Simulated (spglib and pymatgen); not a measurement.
**Rb$_{2}$LiGaF$_{6}$: a form to analyse**

Data:

```
Rb2LiGaF6
1.0
    0.00000     4.16502     4.16502
    4.16502     0.00000     4.16502
    4.16502     4.16502     0.00000
Rb Li Ga F
2 1 1 6
Direct
  0.25000   0.25000   0.25000
  0.75000   0.75000   0.75000
  0.50000   0.50000   0.50000
  0.00000   0.00000   0.00000
  0.23380   0.23380   0.76620
  0.76620   0.76620   0.23380
  0.76620   0.23380   0.23380
  0.23380   0.76620   0.76620
  0.23380   0.76620   0.23380
  0.76620   0.23380   0.76620
```

Problem. Reduce this cell to its standard setting and name the space group.

Solution. Cubic, point group m-3m, Pearson symbol cF40; the primitive cell holds 10 atoms. Sites, in one of the equivalent choices of origin:

Space group Fm-3m (No. 225); a = b = c = 8.330 Å, α = β = γ = 90.00°

| atom | site | symmetry | x | y | z |
|---|---|---|---|---|---|
| Rb | 8c | -43m | 0.2500 | 0.2500 | 0.2500 |
| Li | 4b | m-3m | 0.5000 | 0.5000 | 0.5000 |
| Ga | 4a | m-3m | 0.0000 | 0.0000 | 0.0000 |
| F | 24e | 4m.m | 0.0000 | 0.0000 | 0.2338 |

Coordinates from mp-1113732 of the Materials Project (computed, not measured). Worked out with spglib and pymatgen to 0.01 Å.
